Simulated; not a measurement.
A self-consistent single point of RbMgSbO3 (P1, 6 atoms in the cell) with the unnamed code.

Computed with HSE06, default PAW files made with PBE (plane waves; the unnamed code).

```
CELL_PARAMETERS angstrom
      3.14301     1.81462     3.76959
     -3.14301     1.81462     3.76959
      0.00000    -3.62923     3.76959
ATOMIC_POSITIONS crystal
  Rb 0.89736 0.88883 0.89801
  Mg 0.32144 0.32068 0.32006
  Sb 0.56864 0.57425 0.56001
  O  0.49136 0.49232 0.96926
  O  0.96886 0.50192 0.49343
  O  0.49281 0.96247 0.49969
```

Reference input (self-consistent single point, DFT, HSE06, plane waves, default PAW files made with PBE): basis.ecutwfc = 30.9 Ry; kpoints.mp_grid.grid = 3 3 3; kpoints.mp_grid.shift = 0.5 0.5 0.5; hamiltonian.xc = hse06; hamiltonian.pseudopotentials = {kind: paw} (the program's default PAW files); scf.occupations.method = fixed. This run's input differs from it in these lines:

Input for the unnamed code:
```diff
@@ -13,3 +13,3 @@
 basis:
-  ecutwfc: 30.9 Ry
+  ecutwfc: 35.6 Ry
 kpoints:
```

Output (repeated stretches shortened):

```
   [... inner SCF lines left out ...]
SCF 1 stopped early in 3 iterations: F = -13380.703412 eV  dr2 = 6.60e-4
Functional: x = pbe(κ = 0.804, μ = 0.2195149727645171) + 0.25 (exact − pbe) at short range (hse, ω = 0.20786987370883472 Å⁻¹), c = pbe(β = 0.06672455060314922); HSE06 as pw.x's `hse` composes it (authors' and Libxc's form: `xc: wpbeh`)
Exchange kernel: α = 0.2500, screened, ω = 0.2079 Å⁻¹, Wigner–Seitz truncation, v(0) = 1031.9607 eV·Å³, q-mesh 3×3×3, nearest image of the exchange supercell L = 15.70 Å, pair-density grid 27×27×27, without the augmentation charges, whose exchange [...]
   [... lines left out ...]
hybrid outer 2: dexx = +1.070e-6 eV, tail = 2.30e-8 eV, Δε = 1.87e-3 eV (about 5.02e-5 eV left of the loop's levels), ΔF = 1.46e-2 eV/Å (tail 1.83e-3)
Exchange kernel: α = 0.2500, screened, ω = 0.2079 Å⁻¹, Wigner–Seitz truncation, v(0) = 1031.9607 eV·Å³, q-mesh 3×3×3, nearest image of the exchange supercell L = 15.70 Å, pair-density grid 27×27×27, without the augmentation charges, whose exchange [...]
SCF 4 converged in 2 iterations: F = -13386.898003 eV  dr2 = 2.50e-10
hybrid outer 3: dexx = +4.138e-10 eV, tail = 5.45e-10 eV, Δε = 4.83e-5 eV (about 1.12e-5 eV left of the loop's levels), ΔF = 2.03e-4 eV/Å (tail 2.17e-4)
hybrid SCF converged: 3 outer / 16 inner (+3 warm-up), last move |dexx| = 4.14e-10 eV, tail = 5.45e-10 eV
Stability not checked (fock_operator)
Free energy (F): -13386.898003 eV
Frozen-core exchange: fock
Internal energy: -13386.898003 eV  (E = F + TS)
E sigma→0 (E₀):  -13386.898003 eV
Fermi energy:    3.986999 eV
--- Forces (eV/Å), atoms counted from 1 ---
  atom   1  Rb    -0.03167934     0.06377410    -0.03558437
  atom   2  Mg     0.03491566    -0.21333429    -0.15850524
  atom   3  Sb     0.83242788    -1.07485095     1.86395532
  atom   4  O      0.00659909     1.36078030    -0.84991434
  atom   5  O     -0.59208236    -0.31672538    -0.65041629
  atom   6  O     -0.25016636     0.18035729    -0.16952754
--- Stress (GPa, compression-positive) ---
       -3.226570      -0.464942      -0.921848
       -0.464941      -3.902458       1.043460
       -0.921847       1.043460       0.439663
  P = ⅓ Tr σ = -2.2298 GPa (-22.298 kbar)
  The stress holds the Pulay correction. Without it, at fixed plane waves, as pw.x and ABINIT print it: P = -2.2422 GPa
```

The run converged, with 19 iterations in all over 4 SCF loops. Against the reference run the free energy drops by 2.0 meV/atom, the pressure stays at -2.23 GPa, the largest force stays at 2.307 eV/Å and the gap on the mesh stays at 3.759 eV.

The starting cell comes from a database of computed structures (which also holds hypothetical and non-ambient phases and stackings), without a prior relaxation at this level. Its atoms were displaced at random from the sites of space group no. 160. Spin-orbit coupling is off. Forces in this geometry exceed 1 eV/Å. The unnamed code's pressure includes its estimate of the finite-basis (Pulay) stress. The shifted mesh does not hold Γ, so a gap read on it misses any band edge there.

Cost on one core of a shared machine: roughly 3 min.
